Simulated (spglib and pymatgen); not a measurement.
K₂Nd₂IrO₇: a form to analyse

This cell was written in a non-standard basis with a shifted origin.

```yaml
crystal:
  lattice:
    - [8.05540, -0.15860, 10.43598]
    - [14.15245, -0.66585, 2.53002]
    - [19.30749, 2.31033, 16.84840]
  atoms:
    - { symbol: Ir, position: [0.21945, 0.22070, 0.38433] }
    - { symbol: Ir, position: [0.21945, 0.72070, 0.38433] }
    - { symbol: K, position: [0.04520, 0.63358, 0.38433] }
    - { symbol: K, position: [0.04520, 0.13358, 0.38433] }
    - { symbol: K, position: [0.39370, 0.80782, 0.38433] }
    - { symbol: K, position: [0.39370, 0.30782, 0.38433] }
    - { symbol: Nd, position: [0.83787, 0.52991, 0.38433] }
    - { symbol: Nd, position: [0.83787, 0.02991, 0.38433] }
    - { symbol: Nd, position: [0.60103, 0.91149, 0.38433] }
    - { symbol: Nd, position: [0.60103, 0.41149, 0.38433] }
    - { symbol: O, position: [0.15339, 0.99209, 0.82254] }
    - { symbol: O, position: [0.45616, 0.11995, 0.77549] }
    - { symbol: O, position: [0.62963, 0.01111, 0.99318] }
    - { symbol: O, position: [0.97091, 0.51111, 0.82254] }
    - { symbol: O, position: [0.06783, 0.94931, 0.55497] }
    - { symbol: O, position: [0.28552, 0.44931, 0.94613] }
    - { symbol: O, position: [0.71945, 0.47070, 0.38433] }
    - { symbol: O, position: [0.37108, 0.49209, 0.21369] }
    - { symbol: O, position: [0.80928, 0.43029, 0.77549] }
    - { symbol: O, position: [0.57975, 0.61995, 0.21369] }
    - { symbol: O, position: [0.85916, 0.82145, 0.55497] }
    - { symbol: O, position: [0.46800, 0.93029, 0.94613] }
    - { symbol: O, position: [0.98275, 0.32145, 0.99318] }
    - { symbol: O, position: [0.71945, 0.97070, 0.38433] }
```

Question: Reduce this cell to its standard setting and name the space group.

Answer: Trigonal, point group -3m, Pearson symbol hR24; the primitive cell holds 24 atoms. Sites, in one of the equivalent choices of origin:

Space group R-3c, hexagonal axes (No. 167); a = b = 5.772 Å, c = 38.269 Å, α = β = 90.00°, γ = 120.00°

```
atom  site  symmetry       x       y       z
----  ----  --------  ------  ------  ------
K      12c        3.  0.0000  0.0000  0.0871
Nd     12c        3.  0.0000  0.0000  0.1908
Ir      6b       -3.  0.0000  0.0000  0.0000
O      36f         1  0.0735  0.3177  0.0272
O       6a        32  0.0000  0.0000  0.2500
```

Structure: Materials Project mp-555717, relaxed with DFT. Worked out with spglib and pymatgen to 0.01 Å.
